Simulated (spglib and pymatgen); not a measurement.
The cell below is in an arbitrary setting: basis, origin, orientation and order of atoms are not standard.

```yaml
crystal:
  lattice:
    - [0.00000, 4.14223, 11.15556]
    - [11.41261, 0.00000, 0.00000]
    - [-11.41261, 4.14223, 0.00000]
  atoms:
    - { symbol: Pm, position: [0.70933, 0.92374, 0.86732] }
    - { symbol: Pm, position: [0.21541, 0.91766, 0.36124] }
    - { symbol: Pm, position: [0.20933, 0.03720, 0.86732] }
    - { symbol: Pm, position: [0.52531, 0.90313, 0.55134] }
    - { symbol: Pm, position: [0.71541, 0.03112, 0.36124] }
    - { symbol: Pm, position: [0.02531, 0.42585, 0.55134] }
    - { symbol: Pm, position: [0.89943, 0.05173, 0.67722] }
    - { symbol: Pm, position: [0.39943, 0.52901, 0.67722] }
    - { symbol: Se, position: [0.15668, 0.66337, 0.91997] }
    - { symbol: Se, position: [0.51435, 0.65300, 0.56230] }
    - { symbol: Se, position: [0.33813, 0.55625, 0.23852] }
    - { symbol: Se, position: [0.65668, 0.40287, 0.91997] }
    - { symbol: Se, position: [0.08661, 0.39861, 0.99004] }
    - { symbol: Se, position: [0.83813, 0.14709, 0.23852] }
    - { symbol: Se, position: [0.91039, 0.30186, 0.66626] }
    - { symbol: Se, position: [0.01435, 0.69790, 0.56230] }
    - { symbol: Se, position: [0.41039, 0.25696, 0.66626] }
    - { symbol: Se, position: [0.58661, 0.80777, 0.99004] }
    - { symbol: Se, position: [0.26806, 0.29149, 0.30859] }
    - { symbol: Se, position: [0.76806, 0.55199, 0.30859] }
```

### Question
Find the space group, the conventional cell and the occupied Wyckoff positions.

### Answer
Orthorhombic, point group mmm, Pearson symbol oP20; the primitive cell holds 20 atoms. Sites, in one of the equivalent choices of origin:

Space group Pnma (No. 62); a = 11.4126 Å, b = 4.1422 Å, c = 11.1556 Å, α = β = γ = 90.00°

```tsv
atom	site	symmetry	x	y	z
Pm	4c	.m.	0.1933	0.2500	0.5030
Pm	4c	.m.	0.0114	0.2500	0.1871
Se	4c	.m.	0.1198	0.2500	0.9443
Se	4c	.m.	0.0454	0.7500	0.3742
Se	4c	.m.	0.2724	0.2500	0.1980
```

The structure is the DFT-relaxed one (GGA, GGA+U or r2SCAN) of Materials Project entry mp-1232181. (spglib and pymatgen; tolerance 0.01 Å.)
